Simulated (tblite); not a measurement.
C₇H₁₅Te, charge +1, singlet, geometry from GFN2-xTB (a state made from the parent by changing its charge); tblite with GFN1-xTB with ALPB(water).

The tblite input:
```
$ tblite run mol.xyz --method gfn1 --charge 1 --spin 0 --alpb water --json tblite.json --no-restart

# file mol.xyz
23

C      1.61775775     2.04763322    -0.00130895
C      1.76509846     0.59144349     0.13791622
C      3.13143547     0.07015454     0.31152454
Te     0.26328556    -0.77052176     0.07633651
C     -1.69718349     0.35094050    -0.18245205
C     -1.63320134     1.22684012    -1.41776320
C     -2.68121522    -0.79447600    -0.36754900
C     -1.99422934     1.13310199     1.08174803
H      0.67737352     2.41867883     0.39960791
H      1.63951672     2.30553970    -1.06512202
H      2.44980555     2.57348427     0.46520998
H      3.79642204     0.48974127    -0.44721595
H      3.53078659     0.40921877     1.27220879
H      3.18104701    -1.01799004     0.28037633
H     -1.33898655     0.65510504    -2.29657466
H     -0.95489552     2.06702374    -1.29500668
H     -2.62698673     1.63184551    -1.60593413
H     -2.68701596    -1.46035209     0.49632319
H     -3.68616737    -0.39040142    -0.48094845
H     -2.45266194    -1.37563467    -1.26138106
H     -2.97675157     1.59352183     0.98409765
H     -2.01787836     0.48292223     1.95468922
H     -1.27523044     1.93060152     1.25747789
```

Q: Write the output that tblite gives for this input, abridged.

A: 
```
xTB calculator
 | screened Coulomb repulsion
 | Coulomb electrostatics
 |  * isotropic Klopman-Ohno-Mataga-Nishimoto electrostatics
 |  * onsite third-order electrostatics
 | DFT-D3(BJ) dispersion correction
 | Interactions (3)
 | [1] alpb/gbsa reaction field model
 | [2] cds contribution to solvation
 | [3] empirical free energy shift and standard state/solvent correction

halogen bonding energy    0.0000000000000E+00 Eh
repulsion energy          3.4169238638533E-01 Eh
dispersion energy        -1.1442638932289E-02 Eh
interaction energy        6.1415339440918E-04 Eh
number of electrons       4.8000000000000E+01 e
integral cutoff           2.5289693214950E+01 bohr

------------------------------------------------------------
  cycle        total energy    energy error   density error
------------------------------------------------------------
      1     -26.19957916794  -2.6530443E+01   5.5922655E-01
      2     -26.21589884387  -1.6319676E-02   3.1908560E-01
      3     -25.69394804972   5.2195079E-01   3.5853926E-01
      4     -26.25485935451  -5.6091130E-01   5.5550327E-02
      5     -26.27021043940  -1.5351085E-02   1.3662604E-02
      6     -26.27095946684  -7.4902744E-04   2.6888882E-03
      7     -26.27096605391  -6.5870763E-06   1.3697067E-03
      8     -26.27097301094  -6.9570295E-06   1.9886678E-04
      9     -26.27097307787  -6.6926919E-08   1.1934731E-05
------------------------------------------------------------

electronic energy        -2.6601836978718E+01 Eh
total energy             -2.6270973077870E+01 Eh

Post processing:
 | Mayer-Wiberg bond orders

[Info] JSON dump of results written to 'tblite.json'
```
